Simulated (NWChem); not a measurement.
System: CH₂FNO₂Si; SMILES O1[Si@@](F)(O)N=C1

```xyz
8

O      1.2864     1.3075     0.0651
Si     0.0034     0.3237    -0.0645
F     -1.3329     1.2113    -0.1134
N      0.1232    -1.0856    -1.1027
C      0.0021    -1.7190     0.0075
O     -0.1302    -0.9359     1.1213
H      1.1666     2.2098     0.3762
H     -0.0062    -2.8078     0.1672
```
Atoms are numbered in this order, from 1.

All runs: NWChem. Pople sets run with spherical d functions. Structure relaxed at the PBE0/def2-SVP level. B3LYP is NWChem's, with the RPA form of VWN correlation. Atomic charges in e: unrestrained fits to the electrostatic potential beside Mulliken populations; buried atoms are poorly determined by the fit.

For level B3LYP/def2-SVP:

| Property | Result |
|---|---|
| ESP O1 | -0.70 |
| Mulliken O1 | -0.35 |
| ESP Si2 | 1.42 |
| Mulliken Si2 | 0.88 |
| Mulliken F3 | -0.31 |
| Mulliken N4 | -0.33 |
| Mulliken C5 | 0.27 |

What are these values for level Hartree-Fock/6-31G*?

The ESP O1 comes out as -0.82. The Mulliken O1 is -0.86 and the ESP Si2 is 1.61. The Mulliken Si2 is 1.57 and the Mulliken F3 is -0.51. The Mulliken N4 is -0.64 and the Mulliken C5 comes out as 0.43.
